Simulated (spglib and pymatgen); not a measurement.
Total pair distribution g(r) of the ideal crystal, all pairs weighted alike, broadened by a Gaussian of σ = 0.08 Å:

| r (Å) | g(r) |
|---|---|
| 1.6 | 0.00 |
| 1.7 | 0.04 |
| 1.8 | 0.64 |
| 1.9 | 2.36 |
| 2.0 | 1.83 |
| 2.1 | 0.30 |
| 2.2 | 0.01 |
| 2.3 | 0.00 |
| 2.4 | 0.00 |
| 2.5 | 0.06 |
| 2.6 | 0.98 |
| 2.7 | 3.54 |
| 2.8 | 2.73 |
| 2.9 | 0.45 |
| 3.0 | 0.02 |
| 3.1 | 0.08 |
| 3.2 | 1.17 |
| 3.3 | 3.42 |
| 3.4 | 2.09 |
| 3.5 | 0.27 |
| 3.6 | 0.02 |
| 3.7 | 0.25 |
| 3.8 | 1.29 |
| 3.9 | 1.75 |
| 4.0 | 1.75 |
| 4.1 | 1.18 |
| 4.2 | 0.20 |
| 4.3 | 0.01 |
| 4.4 | 0.00 |
| 4.5 | 0.13 |
| 4.6 | 0.89 |
| 4.7 | 1.61 |
| 4.8 | 0.80 |
| 4.9 | 0.36 |
| 5.0 | 1.24 |
| 5.1 | 1.26 |
| 5.2 | 0.39 |
| 5.3 | 1.28 |
| 5.4 | 2.79 |
| 5.5 | 1.35 |
| 5.6 | 0.66 |
| 5.7 | 2.09 |
| 5.8 | 1.77 |
| 5.9 | 0.56 |
| 6.0 | 0.97 |

Q: Which structure gives this pair distribution?
(A) Cs2TlGaF6, Fm-3m (No. 225), a = b = c = 9.3315 Å, α = β = γ = 90.00°
(B) Rb2TlGaF6, Fm-3m (No. 225), a = b = c = 9.1906 Å, α = β = γ = 90.00°
(C) NaTl2GaF6, Fm-3m (No. 225), a = b = c = 8.5667 Å, α = β = γ = 90.00°
(D) Tl2InGaF6, Fm-3m (No. 225), a = b = c = 9.0712 Å, α = β = γ = 90.00°

A: A, Cs2TlGaF6, Fm-3m (No. 225), a = b = c = 9.3315 Å, α = β = γ = 90.00°

Other candidates: NaTl2GaF6, DFT-relaxed, Materials Project mp-989561; Rb2TlGaF6, DFT-relaxed, Materials Project mp-989565; Tl2InGaF6, DFT-relaxed, Materials Project mp-989555.

Coordinates from mp-989558 of the Materials Project (computed, not measured). Analysis: spglib and pymatgen, 0.01 Å.
